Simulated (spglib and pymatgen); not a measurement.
Space group Pnma (No. 62); a = 7.231 Å, b = 4.622 Å, c = 7.957 Å, α = 90.00°, β = 90.00°, γ = 90.00°

```
atom  site  symmetry       x       y       z
----  ----  --------  ------  ------  ------
Tb      4c       .m.  0.0089  0.7500  0.2067
Sn      4c       .m.  0.3055  0.2500  0.0876
Pd      4c       .m.  0.2040  0.2500  0.4162
```

All Tb atoms are moved by 0.15 Å along [110], the rest is kept.

Problem. Give the symmetry of the changed crystal and its independent sites.

Solution. Monoclinic, point group m (order 2, from 8), Pearson symbol mP12. Sites in one of the equivalent settings:

Space group Pc (No. 7); a = 4.622 Å, b = 7.957 Å, c = 7.231 Å, α = 90.00°, β = 90.00°, γ = 90.00°

| atom | site | symmetry | x | y | z |
|---|---|---|---|---|---|
| Tb | 2a | 1 | 0.2325 | 0.0433 | 0.4736 |
| Tb | 2a | 1 | 0.7325 | 0.4567 | 0.4914 |
| Sn | 2a | 1 | 0.2500 | 0.6624 | 0.3055 |
| Sn | 2a | 1 | 0.7500 | 0.1624 | 0.1946 |
| Pd | 2a | 1 | 0.2500 | 0.3338 | 0.2041 |
| Pd | 2a | 1 | 0.7500 | 0.1662 | 0.7960 |

Coordinates from mp-21401 of the Materials Project (computed, not measured). By spglib and pymatgen, symprec 0.01 Å.
